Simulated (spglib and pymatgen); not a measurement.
Space group P4₂/ncm, origin choice 1 (No. 138); a = 5.7774 Å, b = 5.7774 Å, c = 12.5345 Å, α = 90.00°, β = 90.00°, γ = 90.00°

```json
[
 {"atom": "Sr", "site": "8i", "symmetry": "..m", "x": "0.7387", "y": "0.2387", "z": "0.1032"},
 {"atom": "Sn", "site": "4c", "symmetry": "..2/m", "x": "0.2500", "y": "0.2500", "z": "0.2500"},
 {"atom": "O", "site": "8i", "symmetry": "..m", "x": "0.2861", "y": "0.2139", "z": "0.0872"},
 {"atom": "O", "site": "4a", "symmetry": "2.22", "x": "0.0000", "y": "0.0000", "z": "0.2500"},
 {"atom": "O", "site": "4e", "symmetry": "2.mm", "x": "0.0000", "y": "0.5000", "z": "0.2253"}
]
```

Problem. Which reflections appear in the electron diffraction pattern down [211]?

Solution. one of each Friedel pair, out to 0.77 1/Å (kinematic intensities, thin crystal, no double diffraction; above 0.5 % of the strongest):

```
hkl      g (1/Å)  d (Å)  I (%)
-------  -------  -----  -----
1 0 -2     0.235  4.248    0.7
1 -1 -1    0.257  3.884    0.5
1 1 -3     0.342  2.921    100
2 0 -4     0.471  2.124     16
2 -2 -2    0.515  1.942    8.9
1 -3 1     0.553  1.808    0.7
3 -1 -5    0.677  1.476     11
1 3 -5     0.677  1.476     11
2 2 -6     0.685  1.461     57
3 -2 -4    0.701  1.427    1.9
3 -3 -3    0.772  1.295     22
2 -4 0     0.774  1.292     26
```

Coordinates from mp-4287 of the Materials Project (computed, not measured). (spglib and pymatgen; tolerance 0.01 Å.)
